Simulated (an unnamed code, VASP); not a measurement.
**Ga2AsNO2 (Ga2O2 under honeycomb AsN, AA') in two plane-wave programs**

Aim: how closely do two programs agree when they are given the same cell, functional and k mesh? Of the first pair: The structure shown is the start of the unnamed-code relaxation below; VASP solves that cell, so the two are compared at the walk's first step.

Calculated with the unnamed code; plane waves, with VASP 6.6.1 beside it; PBE with D4.

## Step 1: The starting structure

The cell holds 6 atoms: 2 O, 2 Ga, 1 N and 1 As. Its edges and angles: a = 2.980 Å, b = 2.980 Å, c = 47.220 Å, α = 90.0°, β = 90.0°, γ = 120.0°. Vacuum lies along c.

As a file:

```cif
data_structure
_symmetry_space_group_name_H-M 'P 1'
_symmetry_Int_Tables_number 1
_cell_length_a 2.9798
_cell_length_b 2.9798
_cell_length_c 47.2198
_cell_angle_alpha 90.000
_cell_angle_beta 90.000
_cell_angle_gamma 120.000
_cell_volume 363.10
loop_
_atom_site_label
_atom_site_type_symbol
_atom_site_fract_x
_atom_site_fract_y
_atom_site_fract_z
_atom_site_occupancy
O1 O 0.33333 0.66667 0.41402 1
O2 O 0.33333 0.66667 0.50085 1
Ga3 Ga 0.00000 0.00000 0.43160 1
Ga4 Ga 0.00000 0.00000 0.48327 1
N5 N 0.66667 0.33333 0.56544 1
As6 As 0.00000 0.00000 0.58598 1
```

## Step 2: unnamed code: relaxation, PBE with D4

The unnamed code runs on its default PAW (the set named soft_2) files.

The two programs are compared at the cell with which this relaxation starts, whose forces are those of its first step.

input.yaml reads:

```yaml
crystal:
  lattice:
    - [2.9798, 0.0, 0.0]
    - [-1.4899, 2.5805824982, 0.0]
    - [0.0, 0.0, 47.2198328589]
  atoms:
    - { symbol: O, position: [0.3333333333, 0.6666666667, 0.4140209487] }
    - { symbol: Ga, position: [0.0, 0.0, 0.4315965389] }
    - { symbol: Ga, position: [0.0, 0.0, 0.4832697417] }
    - { symbol: O, position: [0.3333333333, 0.6666666667, 0.5008453319] }
    - { symbol: "N", position: [0.6666666667, 0.3333333333, 0.5654368354] }
    - { symbol: As, position: [0.0, 0.0, 0.5859790513] }
  periodic: [true, true, false]
kpoints:
  mp_grid: { grid: [12, 12, 1] }
hamiltonian:
  xc: pbe
  dispersion: d4
scf:
  occupations: { method: fermi_dirac, width: 0.05 }
  convergence: { dr2_threshold: 1.0e-09 }
relax:
  f_tol: 0.004
  max_steps: 90
  cell: {}
output:
  write_potential: true
  write_density: true
  volumetric_format: npy
```

Command:

```console
> dft run input.yaml --threads 2 --pin off --max-ram 3072MiB --backend cpu --events-out ev --progress --plain --runs-dir out
```

Numbers of over 12 decimals in the logs are rounded to 6 here.

What it wrote:

```text
Warning: relax.cell: scf.convergence.dr2_threshold = 1e-9 eV is looser than the 1.82743894273e-10 eV advised for a relaxation that steers and ends on the stress (1e-10 eV for each atom of the cell: 6, times the square of relax.cell.stress_2d_tol = 0.05 N/m over 18.1 Å (the atoms' height at the walk's start and 5 Å past either face), 2.759e-2 GPa, over a crystal's default 0.05). What an SCF threshold leaves in a stress goes as its square root, and in the free energy as the threshold itself, and one threshold admits the most on a small cell: [figures from the program's tests cut] Set scf.convergence.dr2_threshold to 1.82743894273e-10 eV or tighter. [rest of the remark cut]
Engine: dft, aarch64-unknown-linux-gnu
Pseudopotentials: kind: paw
Pseudopotential: O, paw, valence charge 6, recommended cutoff 420 eV (normal), O.paw
Pseudopotential: Ga, paw, valence charge 13, recommended cutoff 420 eV (normal), Ga.paw
Pseudopotential: N, paw, valence charge 5, recommended cutoff 420 eV (normal), N.paw
Pseudopotential: As, paw, valence charge 15, recommended cutoff 420 eV (normal), As.paw
Functional definition: PBE
  parameter kappa = 0.804
  parameter beta = 0.066725
  exchange = pbe_x(kappa = kappa, mu = beta*pi^2/3)
  correlation = pbe_c(beta = beta)
Crystal: 6 atoms, lattice volume = 363.103 Å³
Basis set: ecut = 420 eV, 6913 PW (Γ), exchange–correlation on 40×40×640 points (8 copies of the dense FFT grid, shifted against one another)
Bands: 35, of which v1, the nominal top of the filled ones, is band 29 counted from 1 (28 counted from 0)
Symmetry: 6 space group operations
Space group: P3m1 (ITA 156), of the structure as read, at distance tolerance 7.1e-5 Å
k-points: 19 of 144 (time reversal used)
Non-local potential: O, projectors of the file, l = 0: 2, l = 1: 2, l = 2: 1
Non-local potential: Ga, projectors of the file, l = 0: 2, l = 1: 2, l = 2: 3, l = 3: 1
Non-local potential: N, projectors of the file, l = 0: 2, l = 1: 2, l = 2: 1
Non-local potential: As, projectors of the file, l = 0: 2, l = 1: 2, l = 2: 3, l = 3: 1
PAW form: soft (Blöchl's): semilocal exchange-correlation on the pseudo side does not see the compensation charge
PAW one-centre angular grid: O, 110 points (default); XC on 64 Gauss nodes
PAW one-centre angular grid: Ga, 590 points (default); XC on 64 Gauss nodes
PAW one-centre angular grid: N, 110 points (default); XC on 64 Gauss nodes
PAW one-centre angular grid: As, 590 points (default); XC on 64 Gauss nodes
Initial density: superposition of atomic densities (neutral atoms: chi_scale 0, normalization atom), corrected by the library's trained network
Initial wavefunctions: pseudopotential atomic-orbital guess
Functional: x = pbe(κ = 0.804, μ = 0.219515), c = pbe(β = 0.066725)
SCF iter   1: F=—  HF=-13941.849093 eV  |F-HF|=—  |Δ(HF+E_count)|=         —  Δρ=2.80e-3  dr2=5.09e-2  ethr=1.77e-3  ⟨swp⟩=12.5  Hψ=4311  notcnv=0
preconditioner: auto → Resta (q_TF=auto, 2.010 Å⁻¹)  ε∞=1.8  [insulator: Δε(μ)=1.774 eV  Ē_g=14.805 eV  σ=0.050 eV  W_gap=1.00  n_scr=30 (ndim 8)  ℏωp=13.5 eV  f_vac=0.755  D(μ)=0.00/eV (n_scr^D=0)  ε∞_Penn≈1.8  vacuum switching on, ρ_ref=1.6e-2 e/Å³]
SCF iter   2: F=—  HF=-13941.843900 eV  |F-HF|=—  |Δ(HF+E_count)|=   5.19e-3  Δρ=2.28e-3  dr2=3.47e-2  ethr=8.78e-5  ⟨swp⟩=3.7  Hψ=1600  notcnv=0  defer=23
SCF iter   3: F=—  HF=-13941.840163 eV  |F-HF|=—  |Δ(HF+E_count)|=   3.74e-3  Δρ=1.02e-3  dr2=8.27e-3  ethr=5.98e-5  ⟨swp⟩=2.6  Hψ=997  notcnv=0  defer=23
SCF iter   4: F=—  HF=-13941.839648 eV  |F-HF|=—  |Δ(HF+E_count)|=   5.15e-4  Δρ=4.88e-4  dr2=1.15e-3  ethr=1.43e-5  ⟨swp⟩=2.3  Hψ=1153  notcnv=0  defer=23
SCF iter   5: F=—  HF=-13941.839705 eV  |F-HF|=—  |Δ(HF+E_count)|=   5.69e-5  Δρ=1.40e-4  dr2=9.60e-5  ethr=1.98e-6  ⟨swp⟩=3.3  Hψ=1205  notcnv=0  defer=23
SCF iter   6: F=—  HF=-13941.839758 eV  |F-HF|=—  |Δ(HF+E_count)|=   5.30e-5  Δρ=7.93e-5  dr2=3.95e-5  ethr=1.66e-7  ⟨swp⟩=3.4  Hψ=1528  notcnv=0  defer=23
SCF iter   7: F=—  HF=-13941.839754 eV  |F-HF|=—  |Δ(HF+E_count)|=   3.68e-6  Δρ=3.41e-5  dr2=3.94e-6  ethr=6.81e-8  ⟨swp⟩=2.4  Hψ=879  notcnv=0  defer=23
SCF iter   8: F=—  HF=-13941.839802 eV  |F-HF|=—  |Δ(HF+E_count)|=   4.77e-5  Δρ=1.70e-5  dr2=5.50e-7  ethr=6.79e-9  ⟨swp⟩=3.3  Hψ=1400  notcnv=0  defer=26
SCF iter   9: F=—  HF=-13941.839802 eV  |F-HF|=—  |Δ(HF+E_count)|=   4.91e-8  Δρ=7.03e-6  dr2=1.18e-7  ethr=9.48e-10  ⟨swp⟩=2.7  Hψ=1295  notcnv=0  defer=26
[...]
preconditioner: auto → Resta (q_TF=auto, 1.999 Å⁻¹)  ε∞=1.8  [insulator: Δε(μ)=1.504 eV  Ē_g=14.475 eV  σ=0.050 eV  W_gap=1.00  n_scr=30 (ndim 8)  ℏωp=13.3 eV  f_vac=0.765  D(μ)=0.00/eV (n_scr^D=0)  ε∞_Penn≈1.8  vacuum switching on, ρ_ref=1.5e-2 e/Å³]
SCF iter   2: F=—  HF=-13941.938221 eV  |F-HF|=—  |Δ(HF+E_count)|=   7.02e-4  Δρ=2.24e-5  dr2=5.09e-8  ethr=2.86e-10  ⟨swp⟩=4.5  Hψ=2031  notcnv=0
SCF iter   3: F=—  HF=-13941.938636 eV  |F-HF|=—  |Δ(HF+E_count)|=   4.15e-4  Δρ=5.35e-6  dr2=3.26e-8  ethr=8.78e-11  ⟨swp⟩=4.0  Hψ=1618  notcnv=0
SCF iter   4: F=—  HF=-13941.938689 eV  |F-HF|=—  |Δ(HF+E_count)|=   5.26e-5  Δρ=6.88e-7  dr2=3.96e-9  ethr=5.63e-11  ⟨swp⟩=3.2  Hψ=1344  notcnv=0
iter 5 met the thresholds in force, and the SCF goes on: an eigenvalue changes by 2.03 meV, over its tolerance of 1.22 meV (output.eigenvalues, Limitations)
SCF iter   5: F=-13941.938690 eV  HF=-13941.938689 eV  |F-HF|=2.77e-7  |Δ(HF+E_count)|=   7.47e-7  Δρ=2.77e-7  dr2=5.66e-10  ethr=1.72e-12  ⟨swp⟩=15.5  Hψ=6214  notcnv=0
iter 6 met the thresholds in force, and the SCF goes on: an eigenvalue changes by 3.44 meV, over its tolerance of 1.15 meV (output.eigenvalues, Limitations)
SCF iter   6: F=-13941.938690 eV  HF=-13941.938690 eV  |F-HF|=2.33e-7  |Δ(HF+E_count)|=   4.44e-8  Δρ=1.56e-7  dr2=2.22e-10  ethr=1.00e-12  ⟨swp⟩=7.6  Hψ=4348  notcnv=0
Mixer restart at iter 6: flushing history
SCF iter   7: F=-13941.938690 eV  HF=-13941.938690 eV  |F-HF|=4.77e-9  |Δ(HF+E_count)|=   2.34e-7  Δρ=6.06e-7  dr2=4.74e-9  ethr=1.00e-12  ⟨swp⟩=2.4  Hψ=1124  notcnv=0  κ⁻¹=1.0e0(r=1)
SCF iter   8: F=-13941.938690 eV  HF=-13941.938690 eV  |F-HF|=6.18e-11  |Δ(HF+E_count)|=  8.04e-10  Δρ=1.38e-7  dr2=2.39e-10  ethr=1.00e-12  ⟨swp⟩=10.5  Hψ=5011  notcnv=0
SCF 10 converged in 8 iterations: F = -13941.938690 eV  dr2 = 2.39e-10
relax step  10: F+E_penalty+E_count = -13941.93868974 eV  Δ(F+E_penalty+E_count) = -3.158e-4 eV  max|allowed force component| = 6.979e-4 eV/Å  Δτ_max = 0.0000 Å  P = +0.002 N/m  Ω = 375.388 Å³  fix = [c, alpha, beta]  reactions: c +0.000 N/m  stress off target by 1.84e-3 N/m on what of the cell is left free  SCF on the basis re-selected at this cell (its energy is not comparable with the rows above)  (8 SCF iters)
basis re-selected at this cell: Δ(F+E_penalty+E_count) = -3.158e-4 eV, ΔP = +0.003 N/m vs the last step (what re-selecting the basis moved, of the pressure what is left beyond the Pulay correction that the steps carried, after the strain that the cell walked since its last selection, with what the two solves' SCF thresholds leave and, on support functions, any second-order correction that the steps lacked; it is no m [...]
WARN: The output density's exchange-correlation potential varies sharply where the density is thin. Do not read a vacuum level from v_tot or v_xc, or from such a field of the output density. On a cell that repeats whose density bears no net charge and no dipole along the vacuum's axis use v_es (v_loc + v_h of the components); under efield.dipole_correction with no amplitude use v_es + v_field, which holds any externa [...]
SCF converged after 8 iterations
an eigenvalue changed by more than its tolerance at an iteration that met the thresholds in force, so the SCF went on 2 times, its first undamped step at iteration 6: the last check found none over its tolerance
Free energy (F): -13941.938690 eV
Harris-Foulkes:  -13941.938690 eV  (|F-HF|=6.18e-11)
Internal energy: -13941.938690 eV  (E = F + TS)
E sigma→0 (E₀):  -13941.938690 eV
Entropy (-TS):   -0.000000 eV (-0.000 meV/atom)
Fermi energy:    -5.397121 eV
--- Per-component energies (eV) ---
  E_band       = -1177.060184
  E_kinetic    = 811.171004
  E_local      = -332714.461684  (includes V_loc(G=0)·N_el)
  E_nonlocal   = 329.758340
  E_hartree    = 165773.290541
  E_xc         = -422.312573
  E_vxc        = -456.567397  (∫ρ·V_xc dr)
  E_paw        = -6263.556416  (= ΣΔE_a)
  E_vpaw       = -693.546251  (= ΣTr[D̂ρ^β])
  E_aug_tail   = 0.004769  (compensation charges beyond the density's cutoff)
  E_ewald      = 158545.686187
  E_disp       = -1.518857  (pairwise vdW)
  E_smearing   = -0.000000  (= −TS)
  E_closure    = -0.000000  (closes the sum)
  Σ components = -13941.938690   (vs F -13941.938690, Δ=0.00e0)
--- Forces (eV/Å), atoms counted from 1 ---
  atom   1  O     -0.00000000     0.00000000    -0.00004602
  atom   2  Ga     0.00000000     0.00000000    -0.00013853
  atom   3  Ga    -0.00000000     0.00000000     0.00069826
  atom   4  O     -0.00000000     0.00000000    -0.00053697
  atom   5  N     -0.00000000     0.00000000     0.00039458
  atom   6  As    -0.00000000     0.00000000    -0.00036926
  max |Σ_I F_I| component: 2.06e-6 eV/Å
--- 2D stress c σ (N/m, compression-positive) ---
        0.001844      -0.000000      -0.000000
       -0.000000       0.001844      -0.000000
       -0.000000      -0.000000       0.000000
  P = ½ c Tr σ = 0.0018 N/m
--- Band table (eV; the first three rows and the last of 19) ---
  k-point 0: bands = [... 25 lower, -8.0335, -8.0335, -7.2816, -6.3274, -4.4857, -4.1380, -1.2733, -1.2202, ... 2 higher]
  k-point 1: bands = [... 25 lower, -8.1911, -8.1102, -7.0586, -6.2615, -3.9835, -3.7651, -1.1366, -1.0242, ... 2 higher]
  k-point 2: bands = [... 25 lower, -8.4057, -8.3148, -6.7991, -6.2021, -3.3297, -3.0026, -1.6819, -0.5803, ... 2 higher]
  k-point 18: bands = [... 25 lower, -8.8212, -8.3759, -7.9024, -6.2127, -3.6651, -2.5524, -1.3132, -0.5810, ... 2 higher]
  the weakly bound empty levels are not read free of the cell's end (no_gap_told)
--- Relaxed structure (8 steps of the walk, 8 accepted, 2 SCFs on fresh bases) ---
  F+E_penalty+E_count = -13941.93868974 eV   max|allowed force component| = 6.979e-4 eV/Å   (the final SCF, on the basis selected at the relaxed cell)
  cell:  # Å, volume = 375.3881 Å³
    - [3.029791, 0.0, 0]
    - [-1.514896, 2.623876, 0]
    - [0, 0, 47.2198328589]
  atoms:
    - { symbol: O, position: [0.333333, 0.666667, 0.418403] }
    - { symbol: Ga, position: [-7.934592047623929e-17, 2.004569350008668e-17, 0.434583] }
    - { symbol: Ga, position: [-7.728112788908625e-17, 2.0045693500086683e-17, 0.487136] }
    - { symbol: O, position: [0.333333, 0.666667, 0.503223] }
    - { symbol: N, position: [0.666667, 0.333333, 0.559094] }
    - { symbol: As, position: [-1.0340419700568678e-16, 2.0045693500086667e-17, 0.578709] }
```

It took 2.7 min on 2 threads of Arm Neoverse V1, shared host; peak memory 0.7 GiB.

The column dr2 measures how far the density is from self-consistency, as an energy; F and HF (Harris–Foulkes) agree once it is small.

(Continued in part 2 of 2.)

[Lines on the potential files, build, host, timing and source positions are cut from VASP's logs without a mark.]

[Logs are printed without paths, hosts, clocks, repeated set-up lines and the standing remarks that a program may print on its own settings, such as how far it seeks lower states.]

[Hosts, paths, dates, database ids (printed as entryN), source tags and the programs' standing remarks are cut or masked in the printed files.]

[VASP runs that did not converge can be left out without a line of their own.]
